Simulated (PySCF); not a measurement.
Gas-phase reaction: 2 Zn + 2 H2O + O2 ⇌ 2 Zn(OH)2

Method: PySCF energies plus ideal-gas RRHO corrections (1 bar). † marks an energy on the PBE0/def2-TZVP geometry and frequencies. MP2 and CCSD(T) freeze the core. Open shells (unrestricted): O2 (multiplicity 3); the rest are closed-shell singlets. B3LYP is the form with VWN-RPA correlation. Zn: all electrons, no relativistic terms. No R ln 2 is added for the mirror-image form of Zn(OH)2. Zn(OH)2: computed as isolated molecules; such fragments, hydroxides, amides, oligomers or adducts are transient or little studied in the gas. MP2 isn't extrapolated to the basis-set limit; its ΔH°(298 K) is -544.8 kJ in def2-SVP and -614.3 kJ in def2-TZVPP. CCSD(T) isn't extrapolated to the basis-set limit; its ΔH°(298 K) is -465.6 kJ in def2-SVP and -543.3 kJ in def2-TZVPP. The harmonic model lacks anharmonicity and excited electronic states, which grow with temperature; levels with a mode under 35 cm⁻¹ are left out.

| level | ΔE electronic, kJ | ΔH°(298 K), kJ | ΔS°(298 K), J/K | ΔG°(2000 K), kJ |
|---|---|---|---|---|
| B3LYP/def2-TZVP† | -476 | -474 | -333 | 152 |
| CCSD(T)/def2-TZVPP† | -546 | -543 | -333 | 83 |
| HF/def2-TZVP† | -410 | -408 | -333 | 218 |
| MP2/def2-TZVPP† | -617 | -614 | -333 | 12 |
| PBE/def2-TZVP† | -501 | -499 | -333 | 127 |
| PBE0/def2-QZVP† | -540 | -538 | -333 | 88 |
| r2SCAN/def2-TZVP† | -560 | -558 | -333 | 68 |
| ωB97M-V/def2-TZVP† | -542 | -540 | -333 | 86 |
ΔH° is lowest at MP2/def2-TZVPP† and highest at HF/def2-TZVP†. No reference value is set beside these.
